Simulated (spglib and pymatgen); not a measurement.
# BaBAsO₅: a form to analyse

Space group P3₁21 (No. 152); a = b = 7.4401 Å, c = 7.2015 Å, α = β = 90.00°, γ = 120.00°

```csv
atom,site,symmetry,x,y,z
Ba,3b,.2.,0.3897,0.3897,0.5000
B,3b,.2.,0.9045,0.9045,0.5000
As,3a,.2.,0.3935,0.3935,0.0000
O,3a,.2.,0.9739,0.9739,0.0000
O,6c,1,0.5836,0.4327,0.1494
O,6c,1,0.1774,0.3214,0.1458
```

Q: List the strongest reflections for Cu Kα1 radiation (λ = 1.54056 Å).

A: Simulated powder pattern, Cu Kα1, λ = 1.54056 Å (kinematic, ideal powder, no thermal factors, no anomalous dispersion; the 30 strongest lines at most, above 1 %, up to 2θ = 90°):

```tsv
2θ (°)	d (Å)	I/Imax (%)	hkl
18.46	4.802	7.0	(0 1 -1 1)+(1 0 -1 1)
23.90	3.720	100	(1 1 -2 0)
27.67	3.222	28	(2 0 -2 0)
28.37	3.143	84	(1 0 -1 2)+(0 1 -1 2)
34.64	2.587	12	(1 1 -2 2)
36.88	2.435	15	(2 1 -3 0)
37.43	2.401	31	(0 2 -2 2)+(2 0 -2 2)
39.01	2.307	13	(1 2 -3 1)+(2 1 -3 1)
42.03	2.148	12	(3 0 -3 0)
44.90	2.017	56	(2 1 -3 2)+(1 2 -3 2)
48.93	1.860	6.2	(2 2 -4 0)
49.37	1.845	8.2	(3 0 -3 2)+(0 3 -3 2)
51.07	1.787	15	(3 1 -4 0)
52.75	1.734	12	(0 1 -1 4)+(1 0 -1 4)
55.56	1.653	10	(2 2 -4 2)
57.53	1.601	10	(1 3 -4 2)+(3 1 -4 2)
58.70	1.572	9.2	(2 0 -2 4)+(0 2 -2 4)
62.81	1.478	6.7	(3 2 -5 0)
63.18	1.470	10	(0 4 -4 2)+(4 0 -4 2)
64.29	1.448	19	(1 2 -3 4)+(2 1 -3 4)
68.57	1.367	9.1	(2 3 -5 2)+(3 2 -5 2)
72.05	1.310	12	(4 1 -5 2)+(1 4 -5 2)
73.09	1.294	5.1	(2 2 -4 4)
73.42	1.289	6.7	(5 0 -5 0)
78.48	1.218	8.0	(4 2 -6 0)
79.83	1.200	5.2	(4 0 -4 4)+(0 4 -4 4)
84.79	1.142	5.4	(3 2 -5 4)+(2 3 -5 4)
84.81	1.142	5.9	(1 1 -2 6)
88.07	1.108	7.0	(1 4 -5 4)+(4 1 -5 4)
88.72	1.102	6.2	(1 5 -6 2)+(5 1 -6 2)
```

The structure is the DFT-relaxed one (GGA, GGA+U or r2SCAN) of Materials Project entry mp-9784. Worked out with spglib and pymatgen to 0.01 Å.
